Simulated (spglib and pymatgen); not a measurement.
Cs₄Cu(SbCl₆)₂: a form to analyse

This cell was written in a non-standard basis with a shifted origin.

```xyz
19
Lattice="6.7894 -3.7121 0.0000 -12.2496 3.7121 12.4111 -5.4602 -7.4243 12.4111" Properties=species:S:1:pos:R:3 pbc="T T T"
Cl   -14.7932    -4.0607    21.9733
Cl    -7.0968    -0.5386    12.8685
Cl   -13.5028    -2.2997    19.1051
Cl   -10.0465    -3.9560    18.7986
Cl    -8.3872    -2.2997    15.7367
Cl   -11.8435    -0.6433    16.0433
Cl   -10.7602     1.4125    12.8772
Cl    -4.5864    -0.6433     6.3875
Cl    -5.0540    -7.6682    16.0433
Cl   -11.1298    -6.0118    21.9646
Cl    -2.5436    -4.2508     9.5622
Cl    -7.0968    -4.0607    12.8685
Cs    -3.8049    -6.0118    12.7966
Cs    -1.0758    -2.2997     6.5314
Cs    -5.8355    -2.2997     9.6342
Cs    -8.5647    -6.0118    15.8993
Cu   -10.9450    -2.2997    17.4209
Sb    -8.9661    -6.0118    20.5125
Sb    -6.1345    -2.2997    14.3293
```

### Question
Find the space group, the conventional cell and the occupied Wyckoff positions.

### Answer
Monoclinic, point group 2/m, Pearson symbol mS38; the primitive cell holds 19 atoms. Sites, in one of the equivalent choices of origin:

Space group C2/m (No. 12); a = 13.5788 Å, b = 7.4243 Å, c = 13.5591 Å, α = 90.00°, β = 113.75°, γ = 90.00°

| atom | site | symmetry | x | y | z |
|---|---|---|---|---|---|
| Cs | 4i | m | 0.3760 | 0.0000 | 0.1274 |
| Cs | 4i | m | 0.1260 | 0.0000 | 0.3774 |
| Cu | 2d | 2/m | 0.0000 | 0.5000 | 0.5000 |
| Sb | 4i | m | 0.2459 | 0.0000 | 0.7491 |
| Cl | 8j | 1 | 0.1108 | 0.2769 | 0.6110 |
| Cl | 4i | m | 0.1338 | 0.5000 | 0.3643 |
| Cl | 8j | 1 | 0.1359 | 0.2628 | 0.1332 |
| Cl | 4i | m | 0.1336 | 0.0000 | 0.8661 |

Structure: Materials Project mp-2646918, relaxed with DFT. Worked out with spglib and pymatgen to 0.01 Å.
